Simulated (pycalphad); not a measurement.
## Effect of Al content in Mg-Cu-Al

CALPHAD calculation (pycalphad, COST 507 light-alloy database (1999)), 1 atm. These are 1990s assessments: newer ones move some temperatures and phases. Amounts are mole fractions of atoms.

Task: One of these alloys has its liquidus at 902 K, its solidus at 777 K, and holds hcp 0.96, LAVES_C15 0.04 at 550 K. Which?
A) Mg-4.642Cu-1.131Al (wt.%)
B) Mg-4.637Cu-2.259Al (wt.%)
C) Mg-4.626Cu-4.508Al (wt.%)

Result: A, Mg-4.642Cu-1.131Al (wt.%). The others: Mg-4.637Cu-2.259Al (wt.%), liquidus 897, solidus 801; Mg-4.626Cu-4.508Al (wt.%), liquidus 886, solidus 784

Database names, with the compositions (at.%) that they take in these runs: LAVES_C15: Cu 36-47 Mg 33 Al 19-30.
